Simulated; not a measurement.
The program is run on NbP (P1, 4 atoms in the cell), and the run fails. The aim is a self-consistent single point with DFT, PBE, plane waves, default PAW files.

Cell that was meant: a = 6.2096 Å, b = 6.2096 Å, c = 6.2096 Å, α = 148.70°, β = 148.70°, γ = 44.85°.

Part of the input:

```yaml
# NbP
crystal:
  cell:
    - [-1.674925, 1.674925, 5.740110]
    - [1.674925, -1.674925, 5.740110]
    - [1.674925, 1.674925, -5.740110]
```

The program printed (abridged):

```
Error: YAML parse error: error: line 3 column 3: unknown field `cell`, expected one of checkpoint, saddle_side, structure_sha256, lattice, periodic, space_group, setting, atoms, reduce_to_primitive, conventional_axes, supercell, defects, symmetry, host
 --> <input>:3:3
  |
1 | # NbP
2 | crystal:
3 |   cell:
  |   ^ unknown field `cell`, expected one of checkpoint, saddle_side, structure_sha256, lattice, periodic, space_group, setting, atoms, reduce_to_primitive, [...]
4 |     - [-1.674925, 1.674925, 5.740110]
5 |     - [1.674925, -1.674925, 5.740110]
  |
```

Q: From the messages shown, name the fault and mend the input.

A: The program does not know the word cell. To fix it, write lattice. The program stopped before any SCF iteration.

An input that runs soundly differs in these lines (not the only fix; some lines may just follow from the change or write a value another way):
```diff
-  cell:
+  lattice:
```

With that input, the run converged in 6 iterations: free energy E − TS (on the zero of these files) -10620.0478 eV; pressure -0.91 GPa; largest force (vector length) 0.623 eV/Å (DFT, PBE, plane waves, default PAW files).

On the sound input: the starting cell comes from a database of computed structures (which also holds hypothetical and non-ambient phases and stackings), without a prior relaxation at this level. Its atoms were displaced at random from the sites of space group no. 109. Spin polarisation is off. The program's pressure includes its estimate of the finite-basis (Pulay) stress.
